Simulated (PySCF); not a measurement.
Gas-phase reaction: InBr + 2 BrF → InBr3 + 2 F

Method: PySCF energies plus ideal-gas RRHO corrections (1 bar). † marks an energy on the PBE0/def2-TZVP geometry and frequencies. Open shells (unrestricted): F (multiplicity 2); the rest are closed-shell singlets. Spin-orbit splitting is ignored; it lowers the true energy and changes the entropy of F. B3LYP is the form with VWN-RPA correlation. In: scalar-relativistic def2 core potential, no spin-orbit coupling. Br: all electrons, no relativistic terms.

B3LYP/def2-TZVP† gives ΔH°(298 K) = 87 kJ.

What do r2SCAN/def2-TZVP†, BLYP/def2-TZVP†, LDA/def2-TZVP† give?

r2SCAN/def2-TZVP†: 34 kJ; BLYP/def2-TZVP†: 158 kJ; LDA/def2-TZVP†: 215 kJ. For scale, ΔH°(298 K) is 87 kJ at this level, 46 kJ at ωB97M-V/def2-TZVP†, and runs from -264 to 215 kJ over the 18 levels computed.
